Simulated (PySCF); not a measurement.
Computed shifts of a molecule C2H4O3Si, KT2/pcSseg-1 (PySCF), GIAO, gas phase, atoms alike by connectivity averaged where their shifts nearly agree, in ppm (number of nuclei): ¹³C: 91.1 (1), 78.0 (1). ²⁹Si: -59.7 (1). ¹H: 2.90 (1), 2.41 (3). References: ¹³C against TMS (σ = 185.1 ppm); ²⁹Si against TMS (σ = 361.9 ppm); ¹⁷O against H2O (σ = 330.4 ppm); ¹H against TMS (σ = 31.47 ppm), references at their B3LYP-D3(BJ)/def2-TZVP geometries, non-relativistic. Coordinates come from a PBE-D3(BJ)/def2-SVP optimisation. The values are those of a single conformer.

Task: Pick the molecule that these values belong to.
(A) C#C[Si](O)(O)O
(B) O=C1CO[Si@H]1O
(C) O=C1OC([SiH3])O1
(D) C[SiH]1OC(=O)O1

Result: A, C#C[Si](O)(O)O
